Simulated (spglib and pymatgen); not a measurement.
```cif
data_Bi2MnZr6
_chemical_formula_sum 'Zr6 Mn1 Bi2'
_space_group_name_H-M_alt 'P-62m'
_space_group_IT_number 189
_space_group_name_Hall 'P -6 -2'
_cell_length_a 7.85159
_cell_length_b 7.85159
_cell_length_c 3.84041
_cell_angle_alpha 90.000
_cell_angle_beta 90.000
_cell_angle_gamma 120.000
loop_
_atom_site_label
_atom_site_type_symbol
_atom_site_symmetry_multiplicity
_atom_site_Wyckoff_symbol
_atom_site_fract_x
_atom_site_fract_y
_atom_site_fract_z
_atom_site_occupancy
Zr1 Zr 3 g 0.23766 0.23766 0.50000 1
Zr2 Zr 3 f 0.00000 0.39336 0.00000 1
Mn1 Mn 1 a 0.00000 0.00000 0.00000 1
Bi1 Bi 2 d 0.33333 0.66667 0.50000 1
```

Compute the powder pattern for Mo Kα radiation (λ = 0.71073 Å).

Simulated powder pattern, Mo Kα, λ = 0.71073 Å (kinematic, ideal powder, no thermal factors, no anomalous dispersion; the 30 strongest lines at most, above 1 %, up to 2θ = 45°):

| 2θ (°) | I/Imax (%) | hkl |
|---|---|---|
| 5.99 | 10 | (1 0 -1 0) |
| 10.39 | 28 | (1 1 -2 0) |
| 10.62 | 15 | (0001) |
| 14.88 | 100 | (1 1 -2 1) |
| 15.90 | 47 | (2 1 -3 0) |
| 16.05 | 65 | (2 0 -2 1) |
| 18.04 | 48 | (3 0 -3 0) |
| 19.15 | 46 | (2 1 -3 1) |
| 20.86 | 10 | (2 2 -4 0) |
| 20.98 | 7.9 | (3 0 -3 1) |
| 21.33 | 22 | (0002) |
| 21.72 | 7.4 | (3 1 -4 0) |
| 23.46 | 10 | (2 2 -4 1) |
| 23.78 | 7.2 | (1 1 -2 2) |
| 24.24 | 8.9 | (3 1 -4 1) |
| 26.71 | 23 | (2 1 -3 2) |
| 27.71 | 18 | (4 1 -5 0) |
| 28.07 | 28 | (3 0 -3 2) |
| 28.47 | 29 | (3 2 -5 1) |
| 29.75 | 31 | (4 1 -5 1) |
| 30.01 | 7.3 | (2 2 -4 2) |
| 33.91 | 7.5 | (4 2 -6 1) |
| 33.95 | 10 | (1 1 -2 3) |
| 34.51 | 7.1 | (2 0 -2 3) |
| 35.24 | 17 | (4 1 -5 2) |
| 41.58 | 8.1 | (6 1 -7 1) |
| 42.09 | 8.2 | (3 2 -5 3) |
| 43.02 | 9.8 | (4 1 -5 3) |
| 43.89 | 7.9 | (4 4 -8 1) |
| 44.07 | 7.5 | (5 2 -7 2) |

Structure: Materials Project mp-1205996, relaxed with DFT. Worked out with spglib and pymatgen to 0.01 Å.
